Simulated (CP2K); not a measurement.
Two runs for the S L₂,₃ edge of methylthiooxirane. Run A: CP2K XAS_TDP, all-electron GAPW, PBEh(45%), aug-cc-pVDZ, TDA, ZORA, spin–orbit coupling. Run B differs in one setting.

First lines with a strength over 0.0003. A:

```csv
atom,energy (eV),states,"strength, one atom"
S2 (bonded to 2 C),163.56,1,0.0016
,163.83,1,0.0015
,164.64,1,0.0013
,164.84,1,0.0020
,164.92,1,0.0022
```

B:

```csv
atom,energy (eV),states,"strength, one atom"
S2 (bonded to 2 C),166.91,1,0.0015
,167.17,1,0.0015
,167.99,1,0.0012
,168.19,3,0.0023
,168.27,1,0.0012
```

Question: Which was it: the functional, GW2X switched on, the basis?

GW2X switched on. GW2X shifts the lines nearly together; each 2p level gets its own shift. The lowest line over the strength cut lies at 166.91 eV, against 163.56 eV (PBEh(45%), aug-cc-pVDZ).

Measured cost of this study's runs, whether or not they are used above (CP2K, core-level spectrum, PBEh(45%), all-electron, C3H6OS, 11 atoms, basis aug-cc-pVDZ): 2 runs, 27 to 68 s each, on 2 threads of Arm Neoverse V2, shared host.

[Banner, clock and machine lines of the logs are left out without a mark of their own.]

[Logs are printed without paths, hosts, clocks, repeated set-up lines and the standing remarks that a program may print on its own settings, such as how far it seeks lower states.]

[Hosts, paths, dates, database ids (printed as entryN), source tags and the programs' standing remarks are cut or masked in the printed files.]
